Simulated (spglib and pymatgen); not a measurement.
Total pair distribution g(r) of the ideal crystal, all pairs weighted alike, broadened by a Gaussian of σ = 0.08 Å:

(r (Å), g(r)): (1.5, 0.00); (1.6, 0.03); (1.7, 0.42); (1.8, 1.38); (1.9, 1.03); (2.0, 0.33); (2.1, 0.31); (2.2, 0.34); (2.3, 0.95); (2.4, 1.75); (2.5, 2.09); (2.6, 1.53); (2.7, 1.16); (2.8, 1.33); (2.9, 1.69); (3.0, 1.74); (3.1, 1.08); (3.2, 0.49); (3.3, 0.35); (3.4, 0.24); (3.5, 0.34); (3.6, 0.55); (3.7, 0.69); (3.8, 0.93); (3.9, 1.12); (4.0, 1.28); (4.1, 1.32); (4.2, 1.22); (4.3, 1.31); (4.4, 1.22); (4.5, 1.39); (4.6, 1.52); (4.7, 1.19); (4.8, 1.02); (4.9, 0.98); (5.0, 0.90); (5.1, 0.86); (5.2, 0.66); (5.3, 0.55); (5.4, 0.58); (5.5, 0.98); (5.6, 1.29); (5.7, 1.01); (5.8, 0.78); (5.9, 0.87); (6.0, 1.06)

Task: Pick the candidate that matches the pair distribution.
A. PrCuO3, Pm-3m (No. 221), a = b = c = 3.8465 Å, α = β = γ = 90.00°
B. W(OF)2, Pmc2₁ (No. 26), a = 6.5142 Å, b = 3.8813 Å, c = 7.6706 Å, α = β = γ = 90.00°
C. WO2F, C2/c (No. 15), a = 9.9523 Å, b = 5.5059 Å, c = 5.5023 Å, α = γ = 90.00°, β = 123.51°
D. Pr2WO6, C2/c (No. 15), a = 16.7629 Å, b = 11.5042 Å, c = 5.5879 Å, α = γ = 90.00°, β = 107.48°

Result: D, Pr2WO6, C2/c (No. 15), a = 16.7629 Å, b = 11.5042 Å, c = 5.5879 Å, α = γ = 90.00°, β = 107.48°

Other candidates: W(OF)2, DFT-relaxed, Materials Project mp-759764; WO2F, DFT-relaxed, Materials Project mp-2675517; PrCuO3, DFT-relaxed, Materials Project mp-1186515.

Coordinates from mp-1209470 of the Materials Project (computed, not measured). By spglib and pymatgen, symprec 0.01 Å.
